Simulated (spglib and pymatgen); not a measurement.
**Sc2Ni2Sn: a form to analyse**

The cell below is in an arbitrary setting: basis, origin, orientation and order of atoms are not standard.

```cif
data_Ni4Sc4Sn2
_chemical_formula_sum 'Ni4 Sc4 Sn2'
_space_group_name_H-M_alt 'P 1'
_space_group_IT_number 1
_cell_length_a 10.54581
_cell_length_b 7.83305
_cell_length_c 9.98574
_cell_angle_alpha 50.401
_cell_angle_beta 90.000
_cell_angle_gamma 42.033
loop_
_space_group_symop_operation_xyz
  'x, y, z'
loop_
_atom_site_label
_atom_site_type_symbol
_atom_site_fract_x
_atom_site_fract_y
_atom_site_fract_z
_atom_site_occupancy
Ni1 Ni 0.84344 0.58816 0.42789 1
Ni2 Ni 0.35336 0.07824 0.18285 1
Ni3 Ni 0.59840 0.83320 0.92789 1
Ni4 Ni 0.59840 0.83320 0.68285 1
Sc1 Sc 0.09840 0.83320 0.63449 1
Sc2 Sc 0.75664 0.17496 0.13449 1
Sc3 Sc 0.09840 0.83320 0.97625 1
Sc4 Sc 0.44016 0.49144 0.47625 1
Sn1 Sn 0.09840 0.33320 0.80537 1
Sn2 Sn 0.09840 0.33320 0.30537 1
```

Q: Reduce this cell to its standard setting and name the space group.

A: Tetragonal, point group 4/mmm, Pearson symbol tP10; the primitive cell holds 10 atoms. Sites, in one of the equivalent choices of origin:

Space group P4/mbm (No. 127); a = b = 7.0610 Å, c = 3.3910 Å, α = β = γ = 90.00°

```tsv
atom	site	symmetry	x	y	z
Sc	4h	m.2m	0.3291	0.1709	0.5000
Ni	4g	m.2m	0.1225	0.3775	0.0000
Sn	2a	4/m..	0.0000	0.0000	0.0000
```

Coordinates from mp-3363 of the Materials Project (computed, not measured). (spglib and pymatgen; tolerance 0.01 Å.)
